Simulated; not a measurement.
A self-consistent single point of a (100) slab of AgCl (cut from a parent of space group no. 225; 8 atoms in the cell) with the program.

Level of theory: PBE (plane waves, PAW).

The change in words: vacuum of 8 angstrom (first run: 14 Å); efield.axis: default → 3; efield.dipole_correction: default → true. Reference geometry:
```yaml
crystal:
  lattice:
    - [3.90482, 0.00000, 0.00000]
    - [-3.90482, 3.90482, 0.00000]
    - [0.00000, 0.00000, 22.28341]
  atoms:
    - { symbol: Ag, position: [0.00000, 0.00000, 0.43805] }
    - { symbol: Ag, position: [0.00000, 0.50000, 0.31413] }
    - { symbol: Ag, position: [0.00000, 0.00000, 0.68586] }
    - { symbol: Ag, position: [0.00000, 0.50000, 0.56196] }
    - { symbol: Cl, position: [0.00000, 0.00000, 0.31413] }
    - { symbol: Cl, position: [0.00000, 0.50000, 0.43805] }
    - { symbol: Cl, position: [0.00000, 0.00000, 0.56196] }
    - { symbol: Cl, position: [0.00000, 0.50000, 0.68586] }
```

Reference input (self-consistent single point, DFT, PBE, plane waves, default PAW files): basis.ecutwfc = 30.9 Ry; kpoints.mp_grid.grid = 8 8 1; hamiltonian.xc = pbe; hamiltonian.pseudopotentials = {kind: paw} (the program's default PAW files); scf.occupations.method = fermi_dirac; scf.occupations.width = 0.0015 Ry. This run's input differs from it in these lines:

Input for the program:
```diff
@@ -5,12 +5,12 @@
     - [-3.904820, 3.904820, 0.000000]
-    - [0.000000, 0.000000, 22.283408]
+    - [0.000000, 0.000000, 16.283411]
   atoms:
-    - { symbol: Ag, position: [0.000000, 0.000000, 0.438048] }
-    - { symbol: Ag, position: [1.000000, 0.500000, 0.314135] }
-    - { symbol: Ag, position: [0.000000, 0.000000, 0.685865] }
-    - { symbol: Ag, position: [1.000000, 0.500000, 0.561956] }
-    - { symbol: Cl, position: [0.000000, 0.000000, 0.314135] }
-    - { symbol: Cl, position: [1.000000, 0.500000, 0.438048] }
-    - { symbol: Cl, position: [0.000000, 0.000000, 0.561956] }
-    - { symbol: Cl, position: [1.000000, 0.500000, 0.685865] }
+    - { symbol: Ag, position: [0.000000, 0.000000, 0.415220] }
+    - { symbol: Ag, position: [1.000000, 0.500000, 0.245649] }
+    - { symbol: Ag, position: [0.000000, 0.000000, 0.754351] }
+    - { symbol: Ag, position: [1.000000, 0.500000, 0.584785] }
+    - { symbol: Cl, position: [0.000000, 0.000000, 0.245649] }
+    - { symbol: Cl, position: [1.000000, 0.500000, 0.415220] }
+    - { symbol: Cl, position: [0.000000, 0.000000, 0.584785] }
+    - { symbol: Cl, position: [1.000000, 0.500000, 0.754351] }
 basis:
@@ -22,2 +22,5 @@
   pseudopotentials: { kind: paw }
+efield:
+  axis: 3
+  dipole_correction: true
 scf:
@@ -27,3 +30,2 @@
   eigenvalues: true
-  stress: true
```

Output (repeated stretches shortened):

```
SCF iter   1: F=—  HF=-34683.336290 eV  |F-HF|=—  |Δ(HF+E_count)|=         —  Δρ=8.16e-4  dr2=2.58e-3  ethr=1.77e-3  p=-0.000 e·Å  D=-1.30e-7 V/Å  ΔV_dip=0.00 eV  dr2_dipole=3.28e-10  V_vac-E_F(+/−)=4.69/4.69 eV  ⟨swp⟩=6.6  Hψ=3543  notcnv=0  defer=9
all-band conjugate gradients solve this SCF's bands
efield: sawtooth ramp at fractional position 0.9500 (placed from the atoms, in the widest stretch of the axis that holds none …
   [... lines left out ...]
WARN: efield: at this solve's end the planar-averaged density reaches 2.62e-3 e/Å³ inside the ramp window [0.8886, 0.1114] (bound 1e-5 e/Å³) …
SCF 1 converged in 7 iterations: F = -34683.336257 eV  dr2 = 9.69e-9
Free energy (F): -34683.336257 eV
Internal energy: -34683.336257 eV  (E = F + TS)
E sigma→0 (E₀):  -34683.336257 eV
Fermi energy:    4.518943 eV
Dipole field:    D = 0.000000 V/Å  (p = 0.000000 e·Å, saw-weighted, corrected)
Work function:   Φ+ = withheld (plateau slope 2.0e-1 eV/Å)   Φ− = withheld (plateau slope 2.0e-1 eV/Å)
Levels:          The Fermi level and band energies are counted from a zero that moves with the ramp; work functions are not
Vacuum region:   at the solve's end the planar-averaged density reaches 2.62e-3 e/Å³ inside the ramp window [0.8886, 0.1114] (bound 1e-5 e/Å³)
--- Forces (eV/Å), atoms counted from 1 ---
  atom   1  Ag    -0.00000000    -0.00000000    -0.01892496
  atom   2  Ag     0.00000000    -0.00000000     0.05399283
  atom   3  Ag    -0.00000000     0.00000000    -0.05390008
  atom   4  Ag     0.00000000     0.00000000     0.01883080
  atom   5  Cl    -0.00000000     0.00000000    -0.27200245
  atom   6  Cl     0.00000000     0.00000000     0.02061630
  atom   7  Cl    -0.00000000     0.00000000    -0.02074046
  atom   8  Cl     0.00000000     0.00000000     0.27212785
```

The run converged in 7 iterations. Against the reference run the free energy hardly moves (within 1 meV/atom), the largest force stays at 0.272 eV/Å and the gap on the mesh goes from 0.990 to 0.977 eV.

The starting cell has typed, rounded lattice constants, without a prior relaxation at this level. The slab is cut from that crystal, and its faces are unrelaxed. Its lattice was rescaled by up to half a per cent. Spin polarisation is off, though cut faces can carry moments; a gap of a slab can lie between surface states.
